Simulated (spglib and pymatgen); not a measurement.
Film: Ti2Sb, I4/mmm (No. 139), a = b = 3.9207 Å, c = 14.7365 Å, α = β = γ = 90.00°.

Substrate: Si, Fd-3m, origin choice 1 (No. 227), a = b = c = 5.4437 Å, α = β = γ = 90.00°; face (111).

**Question.** How well do low-index faces of Ti2Sb match Si (111)? Give a small common cell within about 3 % in length and 1 % in angle.

**Answer.** One answer among several that fit: lattice matching after Zur and McGill, cells up to 250 Å², about 3 % in length and 1 % in angle, strain as put on the film; geometry alone, chemistry at the interface ignored.

```tsv
film face	film meshes	substrate meshes	area (Å²)	side 1 (Å)	side 2 (Å)	angle (°)	strain 1 (%)	strain 2 (%)
(001)	5	6	77.0	3.85	20.00	90.0	-1.8	+2.0
(100)	4	18	231.0	3.85	60.00	90.0	-1.8	+1.8
(110)	none	–	–	–	–	–	–	–
(101)	3	7	89.8	3.85	23.41	85.3	-1.8	+2.0
```

Si: Structure: Materials Project mp-149, relaxed with DFT.

Coordinates from mp-1206780 of the Materials Project (computed, not measured). By spglib and pymatgen, symprec 0.01 Å.
